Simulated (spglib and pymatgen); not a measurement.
A powder of Ta6Fe7 is trigonal.

Simulated powder pattern, Cu Kα, λ = 1.54184 Å (kinematic, ideal powder, no thermal factors, no anomalous dispersion; the 18 strongest lines at most, above 1 %, up to 2θ = 90°):

```json
[
 {"2θ (°)": "20.32", "I/Imax (%)": "11"},
 {"2θ (°)": "21.37", "I/Imax (%)": "15"},
 {"2θ (°)": "25.14", "I/Imax (%)": "10"},
 {"2θ (°)": "34.68", "I/Imax (%)": "16"},
 {"2θ (°)": "36.98", "I/Imax (%)": "100"},
 {"2θ (°)": "40.53", "I/Imax (%)": "65"},
 {"2θ (°)": "42.55", "I/Imax (%)": "70"},
 {"2θ (°)": "43.10", "I/Imax (%)": "22"},
 {"2θ (°)": "43.63", "I/Imax (%)": "38"},
 {"2θ (°)": "45.23", "I/Imax (%)": "14"},
 {"2θ (°)": "46.48", "I/Imax (%)": "14"},
 {"2θ (°)": "48.79", "I/Imax (%)": "12"},
 {"2θ (°)": "66.63", "I/Imax (%)": "19"},
 {"2θ (°)": "69.03", "I/Imax (%)": "28"},
 {"2θ (°)": "70.46", "I/Imax (%)": "16"},
 {"2θ (°)": "71.24", "I/Imax (%)": "18"},
 {"2θ (°)": "76.18", "I/Imax (%)": "18"},
 {"2θ (°)": "78.72", "I/Imax (%)": "23"}
]
```

**Question.** What lattice and cell parameters give these lines?

**Answer.** Centring R, a = 4.8623 Å, b = 4.8623 Å, c = 26.2227 Å, α = 90.00°, β = 90.00°, γ = 120.00°. Lines: 20.32° (0006), 21.37° (1 0 -1 1), 25.14° (1 0 -1 4), 34.68° (0 1 -1 8), 36.98° (1 1 -2 0), 40.53° (1 0 -1 10), 42.55° (1 1 -2 6), 43.10° (0 2 -2 1), 43.63° (0 1 -1 11), 45.23° (0 2 -2 4), 46.48° (2 0 -2 5), 48.79° (1 1 -2 9), 66.63° (3 0 -3 0), 69.03° (2 1 -3 10), 70.46° (3 0 -3 6)+(0 3 -3 6), 71.24° (1 2 -3 11), 76.18° (1 1 -2 18), 78.72° (2 2 -4 0). The structure behind the pattern has space group R-3m, hexagonal axes (No. 166); the lines alone need not fix it.

Coordinates from mp-1104956 of the Materials Project (computed, not measured). Worked out with spglib and pymatgen to 0.01 Å.
